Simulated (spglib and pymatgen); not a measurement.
```cif
data_Ce4I16Nd4
_chemical_formula_sum 'Ce4 Nd4 I16'
_space_group_name_H-M_alt 'C2/c'
_space_group_IT_number 15
_space_group_name_Hall '-C 2yc'
_cell_length_a 10.19014
_cell_length_b 14.60918
_cell_length_c 7.68065
_cell_angle_alpha 90.000
_cell_angle_beta 128.077
_cell_angle_gamma 90.000
loop_
_atom_site_label
_atom_site_type_symbol
_atom_site_symmetry_multiplicity
_atom_site_Wyckoff_symbol
_atom_site_fract_x
_atom_site_fract_y
_atom_site_fract_z
_atom_site_occupancy
Ce1 Ce 4 e 0.00000 0.49460 0.25000 1
Nd1 Nd 4 e 0.00000 0.13068 0.25000 1
I1 I 8 f 0.31431 0.43990 0.24470 1
I2 I 8 f 0.12538 0.68077 0.08976 1
```

### Question
Describe the stacking of atomic layers parallel to (100) and the surface mesh of an ideal cut.

### Answer
Surface mesh 7.681 Å × 14.609 Å, angle 90.0°, area 112.21 Å². The stacking repeats (up to a lateral shift) every 4.011 Å. Layers (atoms within 0.1 Å grouped), per mesh:

| layer | height (Å) | atoms | gap to next (Å) |
|---|---|---|---|
| 1 | 0.00 | I2 | 0.48 |
| 2 | 0.48 | I2 | 1.01 |
| 3 | 1.49 | Ce2 Nd2 | 1.01 |
| 4 | 2.50 | I2 | 0.48 |
| 5 | 2.98 | I2 | 1.03 |

The structure is the DFT-relaxed one (GGA, GGA+U or r2SCAN) of Materials Project entry mp-570728. (spglib and pymatgen; tolerance 0.01 Å.)
